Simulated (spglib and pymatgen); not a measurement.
## Er5Mg24: one structure

Here is the system:

```yaml
crystal:
  lattice:
    - [-5.58417, 5.58417, 5.58417]
    - [5.58417, -5.58417, 5.58417]
    - [5.58417, 5.58417, -5.58417]
  atoms:
    - { symbol: Er, position: [0.00000, 0.37282, 0.00000] }
    - { symbol: Er, position: [0.62718, 0.62718, 0.62718] }
    - { symbol: Er, position: [0.37282, 0.00000, 0.00000] }
    - { symbol: Er, position: [0.00000, 0.00000, 0.37282] }
    - { symbol: Er, position: [0.00000, 0.00000, 0.00000] }
    - { symbol: Mg, position: [0.19037, 0.82070, 0.19037] }
    - { symbol: Mg, position: [0.17930, 0.36967, 0.36967] }
    - { symbol: Mg, position: [0.63033, 0.00000, 0.80963] }
    - { symbol: Mg, position: [0.00000, 0.80963, 0.63033] }
    - { symbol: Mg, position: [0.80963, 0.00000, 0.63033] }
    - { symbol: Mg, position: [0.82070, 0.19037, 0.19037] }
    - { symbol: Mg, position: [0.36967, 0.17930, 0.36967] }
    - { symbol: Mg, position: [0.00000, 0.63033, 0.80963] }
    - { symbol: Mg, position: [0.19037, 0.19037, 0.82070] }
    - { symbol: Mg, position: [0.80963, 0.63033, 0.00000] }
    - { symbol: Mg, position: [0.63033, 0.80963, 0.00000] }
    - { symbol: Mg, position: [0.36967, 0.36967, 0.17930] }
    - { symbol: Mg, position: [0.38932, 0.71280, 0.38932] }
    - { symbol: Mg, position: [0.28720, 0.67652, 0.67652] }
    - { symbol: Mg, position: [0.32348, 0.00000, 0.61068] }
    - { symbol: Mg, position: [0.00000, 0.61068, 0.32348] }
    - { symbol: Mg, position: [0.61068, 0.00000, 0.32348] }
    - { symbol: Mg, position: [0.71280, 0.38932, 0.38932] }
    - { symbol: Mg, position: [0.67652, 0.28720, 0.67652] }
    - { symbol: Mg, position: [0.00000, 0.32348, 0.61068] }
    - { symbol: Mg, position: [0.38932, 0.38932, 0.71280] }
    - { symbol: Mg, position: [0.61068, 0.32348, 0.00000] }
    - { symbol: Mg, position: [0.32348, 0.61068, 0.00000] }
    - { symbol: Mg, position: [0.67652, 0.67652, 0.28720] }
```

Task: What is the symmetry of this crystal? Give space group, standard cell and sites.

Result: Cubic, point group -43m, Pearson symbol cI58; the primitive cell holds 29 atoms. Sites, in one of the equivalent choices of origin:

Space group I-43m (No. 217); a = 11.168 Å, b = 11.168 Å, c = 11.168 Å, α = 90.00°, β = 90.00°, γ = 90.00°

| atom | site | symmetry | x | y | z |
|---|---|---|---|---|---|
| Er | 8c | .3m | 0.3136 | 0.3136 | 0.3136 |
| Er | 2a | -43m | 0.0000 | 0.0000 | 0.0000 |
| Mg | 24g | ..m | 0.0897 | 0.0897 | 0.2800 |
| Mg | 24g | ..m | 0.0329 | 0.3564 | 0.3564 |

Coordinates from mp-2218 of the Materials Project (computed, not measured). By spglib and pymatgen, symprec 0.01 Å.
